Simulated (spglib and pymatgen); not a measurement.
## Ho2B6Os: one structure

Ho2B6Os: orthorhombic, a = 9.1160 Å, b = 11.4813 Å, c = 3.6408 Å, α = 90.00°, β = 90.00°, γ = 90.00°.

### Question
Give the spacings of the planes (1 2 -2) and (323) and the angle between them.

### Answer
d(1 2 -2) = 1.705 Å, d(323) = 1.106 Å, angle between normals 136.7°; both lie in the zone [10 -9 -4].

### Question
Compute d for (101) and (1 2 -1) and their interplanar angle.

### Answer
d(101) = 3.381 Å, d(1 2 -1) = 2.913 Å, angle between normals 128.7°; both lie in the zone [-1 1 1].

### Question
Compute d for (130) and (3 -2 -1) and their interplanar angle.

### Answer
d(130) = 3.529 Å, d(3 -2 -1) = 2.161 Å, angle between normals 94.1°; both lie in the zone [-3 1 -11].

Structure: Materials Project mp-1200778, relaxed with DFT. By spglib and pymatgen, symprec 0.01 Å.
